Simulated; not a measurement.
A thermal frame of GaN (wurtzite), cell Ga48N48, begun in the crystal structure [in the run: it stayed crystalline; mean temperature 298 K (target 300 K); density 6.08 g/cm³], from MD with PBEsol at 300 K. DFT level: PBEsol (plane waves, PAW).

```yaml
plane_wave_cutoff: 420 eV
k-points: Γ only
Fermi-Dirac width: 0.026 eV
spin: not polarised; no spin-orbit coupling
```

A check of the k-sampling: on the last frame of the same run a denser mesh moved the PBEsol forces by 0.018 eV/Å rms, the static pressure by 0.16 GPa and the free energy by -29 meV/atom.

```yaml
crystal:
  lattice:
    - [9.59982, 0.00000, 0.00000]
    - [0.00000, 11.02565, 0.00000]
    - [0.00000, 0.00000, 10.36578]
  atoms:
    - { symbol: Ga, position: [0.99418, 0.14970, 0.99069] }
    - { symbol: Ga, position: [0.17767, 0.06766, 0.25180] }
    - { symbol: N, position: [0.00453, 0.13944, 0.18346] }
    - { symbol: N, position: [0.17280, 0.06522, 0.43483] }
    - { symbol: Ga, position: [0.15359, 0.40962, 0.98897] }
    - { symbol: Ga, position: [0.99477, 0.30879, 0.23499] }
    - { symbol: N, position: [0.15649, 0.39478, 0.17563] }
    - { symbol: N, position: [0.99102, 0.31743, 0.42823] }
    - { symbol: Ga, position: [0.00289, 0.14699, 0.49786] }
    - { symbol: Ga, position: [0.15162, 0.07025, 0.74218] }
    - { symbol: N, position: [0.98377, 0.14934, 0.68422] }
    - { symbol: N, position: [0.14842, 0.06609, 0.93213] }
    - { symbol: Ga, position: [0.15369, 0.40182, 0.49589] }
    - { symbol: Ga, position: [0.99534, 0.31968, 0.74695] }
    - { symbol: N, position: [0.15886, 0.39433, 0.68058] }
    - { symbol: N, position: [0.99087, 0.31525, 0.93723] }
    - { symbol: Ga, position: [0.97675, 0.64331, 0.99772] }
    - { symbol: Ga, position: [0.14397, 0.56238, 0.24359] }
    - { symbol: N, position: [0.98290, 0.65404, 0.18583] }
    - { symbol: N, position: [0.16451, 0.57054, 0.42732] }
    - { symbol: Ga, position: [0.14991, 0.89319, 0.99751] }
    - { symbol: Ga, position: [0.99516, 0.81250, 0.24272] }
    - { symbol: N, position: [0.15835, 0.89366, 0.19022] }
    - { symbol: N, position: [0.99213, 0.82038, 0.43241] }
    - { symbol: Ga, position: [0.98720, 0.65041, 0.49250] }
    - { symbol: Ga, position: [0.15608, 0.57137, 0.74241] }
    - { symbol: N, position: [0.98163, 0.64910, 0.67705] }
    - { symbol: N, position: [0.14595, 0.56846, 0.92957] }
    - { symbol: Ga, position: [0.16122, 0.89587, 0.50002] }
    - { symbol: Ga, position: [0.98673, 0.82035, 0.74140] }
    - { symbol: N, position: [0.15177, 0.89948, 0.68267] }
    - { symbol: N, position: [0.98756, 0.81047, 0.93089] }
    - { symbol: Ga, position: [0.32500, 0.14871, 0.00002] }
    - { symbol: Ga, position: [0.49737, 0.06229, 0.24567] }
    - { symbol: N, position: [0.33227, 0.15074, 0.18265] }
    - { symbol: N, position: [0.50089, 0.05655, 0.43994] }
    - { symbol: Ga, position: [0.49378, 0.40561, 0.99794] }
    - { symbol: Ga, position: [0.32351, 0.31642, 0.23696] }
    - { symbol: N, position: [0.48759, 0.39990, 0.18903] }
    - { symbol: N, position: [0.32357, 0.31205, 0.43109] }
    - { symbol: Ga, position: [0.33026, 0.14581, 0.49868] }
    - { symbol: Ga, position: [0.49018, 0.05990, 0.75775] }
    - { symbol: N, position: [0.32566, 0.15125, 0.69459] }
    - { symbol: N, position: [0.48067, 0.06039, 0.94271] }
    - { symbol: Ga, position: [0.49511, 0.40005, 0.48834] }
    - { symbol: Ga, position: [0.32428, 0.31848, 0.74303] }
    - { symbol: N, position: [0.50056, 0.40460, 0.68243] }
    - { symbol: N, position: [0.32767, 0.31807, 0.93333] }
    - { symbol: Ga, position: [0.32514, 0.65469, 0.99211] }
    - { symbol: Ga, position: [0.48286, 0.56847, 0.24485] }
    - { symbol: N, position: [0.30826, 0.64412, 0.17757] }
    - { symbol: N, position: [0.49035, 0.56518, 0.43695] }
    - { symbol: Ga, position: [0.49410, 0.89793, 0.00093] }
    - { symbol: Ga, position: [0.32457, 0.80777, 0.24120] }
    - { symbol: N, position: [0.48846, 0.89441, 0.19711] }
    - { symbol: N, position: [0.32854, 0.82303, 0.43835] }
    - { symbol: Ga, position: [0.33123, 0.65392, 0.49229] }
    - { symbol: Ga, position: [0.48447, 0.56623, 0.74272] }
    - { symbol: N, position: [0.32499, 0.65274, 0.68209] }
    - { symbol: N, position: [0.49332, 0.56724, 0.93373] }
    - { symbol: Ga, position: [0.49329, 0.89848, 0.49748] }
    - { symbol: Ga, position: [0.31522, 0.81744, 0.74653] }
    - { symbol: N, position: [0.48963, 0.89785, 0.68793] }
    - { symbol: N, position: [0.32513, 0.81164, 0.93457] }
    - { symbol: Ga, position: [0.65633, 0.15187, 0.99729] }
    - { symbol: Ga, position: [0.83195, 0.06750, 0.24288] }
    - { symbol: N, position: [0.66460, 0.14637, 0.19043] }
    - { symbol: N, position: [0.83083, 0.06441, 0.43352] }
    - { symbol: Ga, position: [0.82699, 0.39704, 0.99187] }
    - { symbol: Ga, position: [0.65370, 0.31221, 0.24465] }
    - { symbol: N, position: [0.82840, 0.38956, 0.17974] }
    - { symbol: N, position: [0.66456, 0.31189, 0.44119] }
    - { symbol: Ga, position: [0.66176, 0.14570, 0.49951] }
    - { symbol: Ga, position: [0.81686, 0.07471, 0.75255] }
    - { symbol: N, position: [0.65522, 0.14826, 0.68867] }
    - { symbol: N, position: [0.82010, 0.06848, 0.94383] }
    - { symbol: Ga, position: [0.82447, 0.39484, 0.49325] }
    - { symbol: Ga, position: [0.65687, 0.31898, 0.75035] }
    - { symbol: N, position: [0.82518, 0.39280, 0.69000] }
    - { symbol: N, position: [0.66479, 0.31341, 0.94183] }
    - { symbol: Ga, position: [0.65384, 0.64771, 0.00118] }
    - { symbol: Ga, position: [0.81751, 0.55600, 0.25269] }
    - { symbol: N, position: [0.65593, 0.64267, 0.18432] }
    - { symbol: N, position: [0.82255, 0.56136, 0.44107] }
    - { symbol: Ga, position: [0.82522, 0.90358, 0.99869] }
    - { symbol: Ga, position: [0.66326, 0.80734, 0.25165] }
    - { symbol: N, position: [0.82295, 0.89637, 0.19057] }
    - { symbol: N, position: [0.65705, 0.81525, 0.43834] }
    - { symbol: Ga, position: [0.65402, 0.64316, 0.50249] }
    - { symbol: Ga, position: [0.82236, 0.56780, 0.73842] }
    - { symbol: N, position: [0.65330, 0.64637, 0.68493] }
    - { symbol: N, position: [0.81464, 0.55950, 0.93072] }
    - { symbol: Ga, position: [0.82380, 0.89814, 0.50090] }
    - { symbol: Ga, position: [0.65718, 0.81950, 0.74190] }
    - { symbol: N, position: [0.82187, 0.89729, 0.69155] }
    - { symbol: N, position: [0.65406, 0.81396, 0.93854] }
```

Forces from the machine-learned potential CHGNet 0.3.0 on some atoms (eV/Å):

```
atom              Fx Fy Fz
----  --------------------
N43   -0.013 -0.499 -0.754
Ga45   -0.389 -0.784 0.599
N47   -0.997 -0.599 -0.232
Ga49   -0.428 -1.402 0.110
N51     0.976 -0.053 0.301
Ga77    0.575 -0.200 0.829
N83    -0.131 -0.068 0.594
N88     0.407 -0.776 0.175
Ga90   -0.343 -0.716 0.652
Ga94   -0.372 -0.795 0.866
```

Question: Give the DFT forces on the same atoms (eV/Å), the static pressure (no kinetic part), the Kohn-Sham gap at the supercell's Γ point.

Answer: 
```tsv
atom	Fx Fy Fz
N43	-0.050 -0.717 -1.057
Ga45	-0.547 -1.059 0.794
N47	-1.418 -0.761 -0.293
Ga49	-0.630 -1.837 0.103
N51	1.450 -0.037 0.495
Ga77	0.785 -0.243 1.123
N83	-0.293 -0.012 0.829
N88	0.488 -0.977 0.263
Ga90	-0.558 -1.032 0.884
Ga94	-0.556 -1.244 1.218
```
static pressure (no kinetic part): -0.30 GPa
Kohn-Sham gap at the supercell's Γ point: 1.74 eV
